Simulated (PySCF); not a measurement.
Gas-phase reaction: CH2CF2 + 6 CH3F → 2 C4H10 (isobutane) + 4 F2

Computed with PySCF and rigid-rotor harmonic-oscillator thermochemistry at 1 bar. † marks an energy on the PBE0/def2-TZVP geometry and frequencies; other levels use their own. MP2 and CCSD(T) freeze the core. 6-31G* has spherical d functions here. All species are closed-shell singlets. B3LYP is the form with VWN-RPA correlation. MP2 isn't extrapolated to the basis-set limit; its ΔH°(298 K) is 1499.2 kJ in def2-SVP and 1554.2 kJ in def2-TZVPP. CCSD(T) isn't extrapolated to the basis-set limit. The harmonic model lacks anharmonicity and excited electronic states, which grow with temperature; levels with a mode under 35 cm⁻¹ are left out. Internal rotation in C4H10 (isobutane) is treated as a harmonic vibration of one conformer, which makes the entropy rough.

| level | ΔE electronic, kJ | ΔH°(298 K), kJ | ΔS°(298 K), J/K | ΔG°(800 K), kJ |
|---|---|---|---|---|
| B3LYP/6-31G* | 1452 | 1450 | -207 | 1606 |
| CCSD(T)/def2-SVP† | 1444 | 1441 | -207 | 1597 |
| HF/6-31G* | 1696 | 1687 | -212 | 1847 |
| HF/def2-TZVP† | 1796 | 1793 | -207 | 1949 |
| M06-2X/def2-TZVP† | 1599 | 1597 | -207 | 1752 |
| MP2/def2-SVP† | 1502 | 1499 | -207 | 1655 |
| MP2/def2-TZVPP† | 1557 | 1554 | -207 | 1710 |
| PBE/def2-TZVP† | 1440 | 1438 | -207 | 1593 |
| PBE0/def2-TZVP | 1517 | 1514 | -207 | 1670 |
| LDA/def2-TZVP† | 1466 | 1463 | -207 | 1618 |
ΔH° is lowest at PBE/def2-TZVP† and highest at HF/def2-TZVP†. No reference value is set beside these.
